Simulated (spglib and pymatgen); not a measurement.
An unreduced description of a crystal follows.

```
Hg3(SeBr)2
1.0
   17.94187     0.00000     0.00000
    8.97094     4.76326     0.00000
   17.83574     0.00000     9.92897
Br Hg Se
8 12 8
Direct
  0.34626   0.85095   0.28058
  0.63806   0.85095   0.24578
  0.88326   0.85095   0.74968
  0.58266   0.85095   0.79668
  0.37336   0.85095   0.75618
  0.11966   0.85095   0.26578
  0.09256   0.85095   0.79018
  0.82786   0.85095   0.30058
  0.96886   0.37915   0.77318
  0.23296   0.35095   0.77318
  0.92626   0.30135   0.47728
  0.37666   0.40055   0.47728
  0.49706   0.32275   0.77318
  0.73296   0.35095   0.77318
  0.78816   0.85095   0.48788
  0.47766   0.85095   0.50278
  0.98826   0.85095   0.04358
  0.08926   0.30135   0.06908
  0.67776   0.85095   0.05848
  0.53966   0.40055   0.06908
  0.01356   0.32415   0.51928
  0.45236   0.37775   0.02708
  0.48676   0.37775   0.51928
  0.26136   0.32235   0.02678
  0.97916   0.32415   0.02708
  0.73276   0.37955   0.02678
  0.73316   0.32235   0.51958
  0.20456   0.37955   0.51958
```

**Question.** Reduce this cell to its standard setting and name the space group.

**Answer.** Monoclinic, point group 2/m, Pearson symbol mS56; the primitive cell holds 28 atoms. Sites, in one of the equivalent choices of origin:

Space group C2/m (No. 12); a = 17.942 Å, b = 9.527 Å, c = 9.930 Å, α = γ = 90.00°, β = 90.61°

```
atom  site  symmetry       x       y       z
----  ----  --------  ------  ------  ------
Hg      8j         1  0.1226  0.2252  0.2041
Hg      4f        -1  0.2500  0.2500  0.5000
Hg      4h         2  0.5000  0.2641  0.5000
Hg      4i         m  0.4743  0.0000  0.2296
Hg      4i         m  0.2699  0.5000  0.2147
Se      8j         1  0.4823  0.2643  0.2464
Se      8j         1  0.2633  0.2366  0.2461
Br      4i         m  0.3766  0.0000  0.5170
Br      4i         m  0.1268  0.0000  0.4765
Br      4i         m  0.1207  0.0000  0.0074
Br      4i         m  0.1223  0.5000  0.0274
```

Structure: Materials Project mp-31075, relaxed with DFT. (spglib and pymatgen; tolerance 0.01 Å.)
